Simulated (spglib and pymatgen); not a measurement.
## Dy₃(In₂Co)₂ in P-6

Space group P-6 (No. 174); a = 7.8372 Å, b = 7.8372 Å, c = 3.6331 Å, α = 90.00°, β = 90.00°, γ = 120.00°

```csv
atom,site,symmetry,x,y,z
Dy,3k,m..,0.0365,0.4184,0.5000
In,3j,m..,0.2528,0.2532,0.0000
In,1e,-6..,0.6667,0.3333,0.0000
Co,1b,-6..,0.0000,0.0000,0.5000
Co,1c,-6..,0.3333,0.6667,0.0000
```

The cell is strained by +2 % along [010]; perpendicular directions and fractional coordinates are kept.

Question: Which space group has the crystal after this change?

Answer: Monoclinic, point group m (order 2, from 6), Pearson symbol mP9. (No energy is implied.) Sites in one of the equivalent settings:

Space group Pm (No. 6); a = c = 7.8767 Å, b = 3.6331 Å, α = γ = 90.00°, β = 119.01°

| atom | site | symmetry | x | y | z |
|---|---|---|---|---|---|
| Dy | 1b | m | 0.5816 | 0.5000 | 0.9635 |
| Dy | 1b | m | 0.0365 | 0.5000 | 0.6181 |
| Dy | 1b | m | 0.3819 | 0.5000 | 0.4184 |
| In | 1a | m | 0.7468 | 0.0000 | 0.7472 |
| In | 1a | m | 0.2528 | 0.0000 | 0.9997 |
| In | 1a | m | 0.0003 | 0.0000 | 0.2532 |
| In | 1a | m | 0.6667 | 0.0000 | 0.3333 |
| Co | 1b | m | 0.0000 | 0.5000 | 0.0000 |
| Co | 1a | m | 0.3333 | 0.0000 | 0.6667 |

Structure: Materials Project mp-1207275, relaxed with DFT. (spglib and pymatgen; tolerance 0.01 Å.)
